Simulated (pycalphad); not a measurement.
CALPHAD calculation (pycalphad, COST 507 light-alloy database (1999)), 1 atm. The database dates from 1999; later assessments differ in places, in temperatures and in the compounds included. Phase fractions are per mole of atoms. Kinetics are ignored, which matters at the lower temperatures.

Question: Give the equilibrium state of Mn-53.3Fe (at.%) at 550 K.

Answer: fcc, fraction 0.889, with 55.7 Fe at.%; α-Mn, fraction 0.111, with 34.3 Fe at.%.

Question: Give the equilibrium state of Mn-53.3Fe (at.%) at 1600 K.

Answer: fcc, fraction 0.582, with 55.7 Fe at.%; liquid, fraction 0.418, with 49.9 Fe at.%.
